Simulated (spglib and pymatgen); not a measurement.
Space group P6₃mc (No. 186); a = b = 9.598 Å, c = 7.764 Å, α = β = 90.00°, γ = 120.00°

```csv
atom,site,symmetry,x,y,z
Li,6c,.m.,0.1663,0.3327,0.2119
Li,2b,3m.,0.6667,0.3333,0.3397
Pr,6c,.m.,0.5129,0.0257,0.0044
Pr,2a,3m.,0.0000,0.0000,0.4973
Sn,6c,.m.,0.3341,0.1670,0.2712
Sn,2b,3m.,0.3333,0.6667,0.2297
```

### Question
List the spots of the zero-order Laue zone for the beam along [210].

### Answer
one of each Friedel pair, out to 0.66 1/Å (kinematic intensities, thin crystal, no double diffraction; above 0.5 % of the strongest):

```json
[
 {"hkl": "002", "g (1/Å)": "0.258", "d (Å)": "3.882", "I (%)": "0.8"},
 {"hkl": "2 -4 0", "g (1/Å)": "0.417", "d (Å)": "2.399", "I (%)": "100"},
 {"hkl": "004", "g (1/Å)": "0.515", "d (Å)": "1.941", "I (%)": "60"},
 {"hkl": "1 -2 4", "g (1/Å)": "0.556", "d (Å)": "1.799", "I (%)": "0.8"},
 {"hkl": "1 -2 -4", "g (1/Å)": "0.556", "d (Å)": "1.799", "I (%)": "0.8"},
 {"hkl": "2 -4 4", "g (1/Å)": "0.663", "d (Å)": "1.509", "I (%)": "34"},
 {"hkl": "2 -4 -4", "g (1/Å)": "0.663", "d (Å)": "1.509", "I (%)": "34"}
]
```

Coordinates from mp-1191159 of the Materials Project (computed, not measured). Worked out with spglib and pymatgen to 0.01 Å.
